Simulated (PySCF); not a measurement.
C₂H₃ClO₂Si, SMILES [SiH]1(Cl)OC=CO1.

Coordinates come from a B3LYP-D3(BJ)/def2-SVP optimisation. The structure was generated by enumeration, and PubChem lists no compound with its InChIKey, so it may never have been made.

Method: PBE0/def2-TZVP run with PySCF.

Symmetry labels are those of the subgroup Cs that the program uses (full group Cs).

Question: List the valence orbital energies around the gap with their symmetry. (Estimate from the structure and the level; the computed values follow.)

Answer: 
```json
[
 {"orbital": "HOMO−7", "symmetry": "A\"", "energy (eV)": "-12.51"},
 {"orbital": "HOMO−6", "symmetry": "A'", "energy (eV)": "-10.88"},
 {"orbital": "HOMO−5", "symmetry": "A\"", "energy (eV)": "-10.82"},
 {"orbital": "HOMO−4", "symmetry": "A'", "energy (eV)": "-10.57"},
 {"orbital": "HOMO−3", "symmetry": "A\"", "energy (eV)": "-10.38"},
 {"orbital": "HOMO−2", "symmetry": "A\"", "energy (eV)": "-9.72"},
 {"orbital": "HOMO−1", "symmetry": "A'", "energy (eV)": "-9.56"},
 {"orbital": "HOMO", "symmetry": "A'", "energy (eV)": "-6.57"},
 {"orbital": "LUMO", "symmetry": "A\"", "energy (eV)": "0.14"},
 {"orbital": "LUMO+1", "symmetry": "A\"", "energy (eV)": "0.59"},
 {"orbital": "LUMO+2", "symmetry": "A'", "energy (eV)": "0.66"},
 {"orbital": "LUMO+3", "symmetry": "A'", "energy (eV)": "1.29"}
]
```
